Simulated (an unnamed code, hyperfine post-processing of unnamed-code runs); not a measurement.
# Reading the 7Li spectrum of Li2MnP4O12

Calculated values: DFT, r2SCAN, plane-wave PAW, default files (PAW set soft_2), collinear spin, scalar-relativistic (unnamed code), contact and point-dipole shifts scaled to 298 K with Θ = 0 K (a pure Curie law); spin-only moments, above the ordering temperature.

```
Mn P O Li
1.0
     5.00068    0.00000    0.00000
     2.19681    6.76563    0.00000
     0.81807    2.92901    6.89285
Mn P O Li
1 4 12 2
Direct
  0.00000 0.00000 0.00000
  0.43220 0.40108 0.78871
  0.54520 0.80534 0.78970
  0.56780 0.59892 0.21129
  0.45480 0.19466 0.21030
  0.70887 0.01143 0.21290
  0.23487 0.44665 0.63397
  0.41788 0.62133 0.80223
  0.58212 0.37867 0.19777
  0.73264 0.26844 0.78956
  0.76513 0.55335 0.36603
  0.76247 0.83934 0.64258
  0.29113 0.98857 0.78710
  0.69802 0.71179 0.00167
  0.30198 0.28821 0.99833
  0.23753 0.16066 0.35742
  0.26736 0.73156 0.21044
  0.94336 0.72599 0.44728
  0.05664 0.27401 0.55272
```

7Li MAS at 7.05 T (116.7 MHz), 30 kHz, 298 K; contact and dipolar shift alone, no orbital or quadrupolar part; lines under 1.5 % of the strongest are left out. Lines of the NMR spectrum (strongest = 100):

```csv
position (ppm),intensity
-1265.9,2.2
-1008.7,10
-751.6,51
-494.4,100
-237.3,60
19.9,34
277.0,19
534.2,38
791.3,26
1048.5,33
1305.6,18
1562.7,8.2
1819.9,2.7
```

**Question.** Which lines are isotropic ones rather than spinning sidebands, and which Li atoms give them?

Sidebands are spaced by 257 ppm (the spinning rate over the resonance of 116.7 MHz). An isotropic line need not be the tallest: it is the area-weighted centre of its own family of sidebands, and the one that stays put when the rate is changed. Isotropic shifts: 20 ppm for atom 18 and the 1 atom equivalent to it (1 Mn through links of 93 to 97° (2)), reduced anisotropy 1573 ppm.

Wall times in the study that this comes from, which may hold more runs than are used here (unnamed code, Li2MnP4O12, 19 atoms), all on 4 threads of Arm Neoverse V2, shared host:

| run | level | k-mesh | cutoff | wall time |
| --- | --- | --- | --- | --- |
| relaxation of atoms and fields at the nuclei | r2SCAN, spin-polarised | 4×3×3 | 500 eV | 3.1 min |
| SCF and fields at the nuclei | r2SCAN, spin-polarised | 5×4×4 | 500 eV | 86 s |
| SCF and fields at the nuclei | LDA+U, spin-polarised | 5×4×4 | 420 eV | 33 s |
| SCF and fields at the nuclei | PBEsol, spin-polarised | 5×4×4 | 420 eV | 32 s |

[Logs are printed without paths, hosts, clocks, repeated set-up lines and the standing remarks that a program may print on its own settings, such as how far it seeks lower states.]

[Hosts, paths, dates, database ids (printed as entryN), source tags and the programs' standing remarks are cut or masked in the printed files.]
